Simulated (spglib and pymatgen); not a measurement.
# Sr(AsRu)$_{2}$: one structure

Space group I4/mmm (No. 139); a = b = 4.1748 Å, c = 11.4010 Å, α = β = γ = 90.00°

```csv
atom,site,symmetry,x,y,z
Sr,2a,4/mmm,0.0000,0.0000,0.0000
As,4e,4mm,0.0000,0.0000,0.3568
Ru,4d,-4m2,0.0000,0.5000,0.2500
```

### Question
List the spots of the zero-order Laue zone for the beam along [100].

### Answer
one of each Friedel pair, out to 0.77 1/Å (kinematic intensities, thin crystal, no double diffraction; above 0.5 % of the strongest):

```csv
hkl,g (1/Å),d (Å),I (%)
002,0.175,5.700,24
004,0.351,2.850,20
013,0.356,2.810,44
0 1 -3,0.356,2.810,44
020,0.479,2.087,100
015,0.500,2.001,6.8
0 1 -5,0.500,2.001,6.8
022,0.510,1.960,10
0 2 -2,0.510,1.960,10
024,0.594,1.684,8.5
0 2 -4,0.594,1.684,8.5
017,0.659,1.517,1.0
0 1 -7,0.659,1.517,1.0
008,0.702,1.425,35
033,0.765,1.307,9.5
0 3 -3,0.765,1.307,9.5
```

Coordinates from mp-4404 of the Materials Project (computed, not measured). (spglib and pymatgen; tolerance 0.01 Å.)
